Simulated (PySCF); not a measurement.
Gas-phase reaction: 3 Br2 + 2 AlF2 ⇌ 2 AlBr3 + 2 F2

Method: PySCF energies plus ideal-gas RRHO corrections (1 bar). Table values come from the NASA 1993 polynomials. After a fit of one offset per element over all species, the range-separated, M06-2X, PBE0/def2-QZVP and CCSD(T)/def2-TZVPP enthalpies, where run, lie to one side of the table for AlF2 (+60 kJ/mol), AlBr3 (-15 kJ/mol): a fault of the table's entry, another state or a shared error of the levels is possible; this was not checked at source. † marks an energy on the PBE0/def2-TZVP geometry and frequencies; other levels use their own. CCSD(T) freezes the core. Open shells (unrestricted): AlF2 (multiplicity 2); the rest are closed-shell singlets. B3LYP is the form with VWN-RPA correlation. Br: all electrons, no relativistic terms. For this reaction the table lies outside the span of B3LYP, CCSD(T), M06-2X, MP2, PBE0, r2SCAN, ωB97M-V, ωB97X-V in their largest bases here; which side is off was not settled. CCSD(T) isn't extrapolated to the basis-set limit; its ΔH°(298 K) is 232.2 kJ in def2-SVP and 302.4 kJ in def2-TZVPP. The harmonic model lacks anharmonicity and excited electronic states, which grow with temperature; levels with a mode under 35 cm⁻¹ are left out. Soft modes under 120 cm⁻¹ make the harmonic entropy rough for AlBr3. The table's entry may be an old estimate for AlF2, AlBr3 (not checked at source).

| level | ΔH°(298 K), kJ | minus table | ΔG°(1200 K), kJ |
|---|---|---|---|
| table | 475.5 | - | 657.8 |
| B3LYP/def2-TZVP† | 381.6 | -93.9 | 570.3 |
| CCSD(T)/def2-TZVPP† | 302.4 | -173.1 | 491.2 |
| M06-2X/def2-TZVP† | 364.5 | -111.0 | 553.2 |
| PBE0/def2-SVP† | 244.6 | -230.9 | 433.3 |
| PBE0/def2-TZVP | 327.2 | -148.3 | 515.9 |
| r2SCAN/def2-TZVP† | 314.7 | -160.8 | 503.4 |
